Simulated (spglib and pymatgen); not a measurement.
Yb₆Cl₁₃: triclinic, a = 6.5928 Å, b = 6.8799 Å, c = 20.9147 Å, α = 82.18°, β = 81.19°, γ = 89.96°.

Task: Compute d for (301) and (-1 3 0) and their interplanar angle.

Result: d(301) = 2.195 Å, d(-1 3 0) = 2.159 Å, angle between normals 108.9°; both lie in the zone [-3 -1 9].

Task: Compute d for (1 -1 2) and (0 3 -2) and their interplanar angle.

Result: d(1 -1 2) = 4.342 Å, d(0 3 -2) = 2.156 Å, angle between normals 137.2°; both lie in the zone [-4 2 3].

Task: Compute d for (-2 1 3) and (232) and their interplanar angle.

Result: d(-2 1 3) = 2.641 Å, d(232) = 1.883 Å, angle between normals 98.7°; both lie in the zone [-7 10 -8].

The structure is the DFT-relaxed one (GGA, GGA+U or r2SCAN) of Materials Project entry mp-722729. By spglib and pymatgen, symprec 0.01 Å.
